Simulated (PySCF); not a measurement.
Gas-phase reaction: 4 CH3F + C2F4 = 4 CH2F + 2 CH2F2

Method: PySCF energies plus ideal-gas RRHO corrections (1 bar). † marks an energy on the PBE0/def2-TZVP geometry and frequencies; other levels use their own. MP2 freezes the core. 6-31G* has spherical d functions here. Open shells (unrestricted): CH2F (multiplicity 2); the rest are closed-shell singlets. B3LYP is the form with VWN-RPA correlation. CH2F: computed as isolated molecules; such fragments, hydroxides, amides, oligomers or adducts are transient or little studied in the gas. MP2 isn't extrapolated to the basis-set limit; its ΔH°(298 K) is 590.1 kJ in def2-SVP and 599.2 kJ in def2-TZVPP. The harmonic model lacks anharmonicity and excited electronic states, which grow with temperature; levels with a mode under 35 cm⁻¹ are left out.

```tsv
level	ΔE electronic, kJ	ΔH°(298 K), kJ	ΔS°(298 K), J/K	ΔG°(2500 K), kJ
B3LYP/6-31G*	611	581	244	-40
B3LYP/def2-TZVP†	582	551	248	-86
BLYP/def2-TZVP†	579	548	248	-89
HF/def2-TZVP†	385	353	248	-283
MP2/def2-TZVPP†	631	599	248	-37
PBE0/def2-QZVP†	589	557	248	-79
PBE0/def2-SVP†	602	571	248	-66
r2SCAN/def2-TZVP†	559	527	248	-109
LDA/def2-TZVP†	716	684	248	48
ωB97X-V/def2-TZVP†	612	581	248	-56
```
ΔH° is lowest at HF/def2-TZVP† and highest at LDA/def2-TZVP†. No reference value is set beside these.
